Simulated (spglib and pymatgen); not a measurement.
Space group I4/mmm (No. 139); a = b = 2.8626 Å, c = 12.0507 Å, α = β = γ = 90.00°

| atom | site | symmetry | x | y | z |
|---|---|---|---|---|---|
| Mn | 4e | 4mm | 0.0000 | 0.0000 | 0.3312 |
| Mn | 2a | 4/mmm | 0.0000 | 0.0000 | 0.0000 |
| N | 4e | 4mm | 0.0000 | 0.0000 | 0.1599 |

Decompose the zone-centre vibrations into irreducible representations and say which are IR or Raman active.

Point group 4/mmm, 5 atoms in the primitive cell, 15 modes. Γ = 2A1g + 2Eg + 3A2u + 3Eu. Acoustic: A2u + Eu. IR active: 2A2u + 2Eu. Raman active: 2A1g + 2Eg. Silent: none. (Labels as in phonopy's character tables, standard setting.)

The structure is the DFT-relaxed one (GGA, GGA+U or r2SCAN) of Materials Project entry mp-12857. (spglib and pymatgen; tolerance 0.01 Å.)
